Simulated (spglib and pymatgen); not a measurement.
## Sm(BRh)4 structure problem

```
CELL_PARAMETERS angstrom
      5.33101     0.00000     0.00000
      0.00000     5.33101     0.00000
      0.00000     0.00000     7.47122
ATOMIC_POSITIONS crystal
  Sm 0.00000 0.00000 0.00000
  Sm 0.50000 0.50000 0.50000
  B  0.50000 0.83007 0.84880
  B  0.66993 0.00000 0.34880
  B  0.50000 0.16993 0.84880
  B  0.33007 0.00000 0.34880
  B  0.00000 0.66993 0.65120
  B  0.16993 0.50000 0.15120
  B  0.00000 0.33007 0.65120
  B  0.83007 0.50000 0.15120
  Rh 0.25152 0.50000 0.85566
  Rh 0.00000 0.75152 0.35566
  Rh 0.74848 0.50000 0.85566
  Rh 0.00000 0.24848 0.35566
  Rh 0.75152 0.00000 0.64434
  Rh 0.50000 0.74848 0.14434
  Rh 0.24848 0.00000 0.64434
  Rh 0.50000 0.25152 0.14434
```

Compute the reciprocal basis b1, b2, b3 (a_i·b_j = 2π δ_ij).

rows in 1/Å:
```
1.1786  0.0000  0.0000
0.0000  1.1786  0.0000
0.0000  0.0000  0.8410
```

Zone volume 1.168 Å⁻³.

How many irreducible k-points remain of a Γ-centred 6×6×5 mesh, with time reversal?

30 of 180.

Structure: Materials Project mp-978569, relaxed with DFT. By spglib and pymatgen, symprec 0.01 Å.
